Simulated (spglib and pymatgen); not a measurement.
**LiVOF$_{3}$ in P2₁**

```cif
data_F6Li2O2V2
_chemical_formula_sum 'Li2 V2 O2 F6'
_space_group_name_H-M_alt 'P21'
_space_group_IT_number 4
_space_group_name_Hall 'P 2yb'
_cell_length_a 5.36341
_cell_length_b 5.27688
_cell_length_c 5.95165
_cell_angle_alpha 90.000
_cell_angle_beta 116.333
_cell_angle_gamma 90.000
loop_
_atom_site_label
_atom_site_type_symbol
_atom_site_symmetry_multiplicity
_atom_site_Wyckoff_symbol
_atom_site_fract_x
_atom_site_fract_y
_atom_site_fract_z
_atom_site_occupancy
Li1 Li 2 a 0.27014 0.26246 0.52373 1
V1 V 2 a 0.26945 0.54348 0.00102 1
O1 O 2 a 0.48823 0.79481 0.04583 1
F1 F 2 a 0.06601 0.55229 0.64112 1
F2 F 2 a 0.03439 0.23588 0.97866 1
F3 F 2 a 0.42868 0.47978 0.36060 1
```

Question: Do the factor-group analysis of the Γ-point phonons.

Answer: Point group 2, 12 atoms in the primitive cell, 36 modes. Γ = 18A + 18B. Acoustic: A + 2B. IR active: 17A + 16B. Raman active: 17A + 16B. Silent: none. (Labels as in phonopy's character tables, standard setting.)

Question: Which tensor components does the point group allow?

Answer: 
* **Point group**: 2
* **Centre of inversion**: no
* **Chiral (Sohncke) group**: yes
* **Spontaneous polarisation**: allowed, components y
* **Dielectric tensor**: 4 independent; non-zero ε11, ε22, ε33, ε13
* **Piezoelectric tensor**: 8 independent; non-zero d14, d16, d21, d22, d23, d25, d34, d36
* **Elastic tensor**: 13 independent; non-zero C11, C12, C13, C15, C22, C23, C25, C33, C35, C44, C46, C55, C66

(Cartesian frame: b along y, a along x; Voigt indices.)

Structure: Materials Project mp-765230, relaxed with DFT. Analysis: spglib and pymatgen, 0.01 Å.
